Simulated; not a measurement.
Input (B3LYP-D3(BJ)/def2-TZVP):

Input for the program:
```yaml
crystal:
  periodic: [false, false, false]
  atoms:
    - {symbol: B, position_ang: [-0.60831777, 0.24016933, 0.43630701]}
    - {symbol: F, position_ang: [-1.21121132, -0.58074418, -0.44726204]}
    - {symbol: O, position_ang: [0.69649387, 0.41790160, 0.37234217]}
    - {symbol: H, position_ang: [1.21115287, -0.04017594, -0.30566948]}
basis:
  gaussian:
    orbitals: def2-TZVP
hamiltonian:
  xc: b3lyp
  dispersion: d3bj
magnetization: {spin_polarized: true, initial_magnetization: 1}
relax: {f_tol: 0.002, max_steps: 150}
```

End of the output:

```
these checks for a lower state are left out or cut short: starts, cluster_reference, orbital_swaps, neighbouring_geometries, increment
integrals: 0.02 GiB planned
520 factors; their error is unknown
0.16 GiB of the device are held for the grids
0.25 GiB of device memory are held for the factors and their scratch space
mean field: 0.30 GiB planned
mean field -5459.77383457 eV, -200.6429876527 hartree, gradient 9.3e-6 eV, S^2 0.751622; 0 other end points of the search recorded, 0 dependent functions left out
the calculation of the forces begins
reference -5459.77402583 eV, -200.6429946814 hartree; 12, 11 occupied and 87, 88 virtual orbitals, 520 factors
relax step   6: F+E_penalty+E_count = -5459.83408895 eV  Δ(F+E_penalty+E_count) = -2.556e-4 eV  max|allowed force component| = 2.089e-2 eV/Å  Δτ_max = 0.0046 Å  (34 SCF iters, accepted)
these checks for a lower state are left out or cut short: starts, cluster_reference, orbital_swaps, neighbouring_geometries, increment
integrals: 0.02 GiB planned
520 factors; their error is unknown
0.16 GiB of the device are held for the grids
0.25 GiB of device memory are held for the factors and their scratch space
mean field: 0.30 GiB planned
mean field -5459.77383259 eV, -200.6429875802 hartree, gradient 7.9e-5 eV, S^2 0.751622; 0 other end points of the search recorded, 0 dependent functions left out
the calculation of the forces begins
reference -5459.77402387 eV, -200.6429946096 hartree; 12, 11 occupied and 87, 88 virtual orbitals, 520 factors
relax step   7: F+E_penalty+E_count = -5459.83408799 eV  Δ(F+E_penalty+E_count) = +9.682e-7 eV  max|allowed force component| = 1.967e-2 eV/Å  Δτ_max = 0.0008 Å  (22 SCF iters, rejected (line search))
these checks for a lower state are left out or cut short: starts, cluster_reference, orbital_swaps, neighbouring_geometries, increment
integrals: 0.02 GiB planned
520 factors; their error is unknown
0.16 GiB of the device are held for the grids
0.25 GiB of device memory are held for the factors and their scratch space
mean field: 0.30 GiB planned
mean field -5459.77383878 eV, -200.6429878076 hartree, gradient 4.2e-5 eV, S^2 0.751622; 0 other end points of the search recorded, 0 dependent functions left out
the calculation of the forces begins
reference -5459.77403005 eV, -200.6429948365 hartree; 12, 11 occupied and 87, 88 virtual orbitals, 520 factors
relax step   8: F+E_penalty+E_count = -5459.83409393 eV  Δ(F+E_penalty+E_count) = -4.973e-6 eV  max|allowed force component| = 4.463e-5 eV/Å  Δτ_max = 0.0004 Å  (22 SCF iters, accepted)
integrals: 0.02 GiB planned
520 factors; their error is unknown
0.16 GiB of the device are held for the grids
0.25 GiB of device memory are held for the factors and their scratch space
mean field: 0.30 GiB planned
mean field evaluation 64: about -5459.6089 eV, gradient 6.4e0 eV
mean field -5459.77383878 eV, -200.6429878076 hartree, gradient 4.2e-5 eV, S^2 0.751622; 1 other end points of the search recorded, 0 dependent functions left out
the calculation of the forces begins
reference -5459.77403005 eV, -200.6429948365 hartree; 12, 11 occupied and 87, 88 virtual orbitals, 520 factors
Total energy: -5459.83428519 eV, -200.6452091722 hartree
Atom 0 at    -0.600790     0.218805     0.408258 Å, force    -0.000027    -0.000022    -0.000021 eV/Å
Atom 1 at    -1.235103    -0.578868    -0.439747 Å, force     0.000002     0.000005     0.000005 eV/Å
Atom 2 at     0.718256     0.435921     0.389892 Å, force     0.000045     0.000029     0.000026 eV/Å
Atom 3 at     1.205754    -0.038707    -0.302686 Å, force    -0.000020    -0.000012    -0.000010 eV/Å
Dipole moment:     0.250206    -0.110373    -0.190800 e Å
```

It need not be the lowest isomer of its formula.
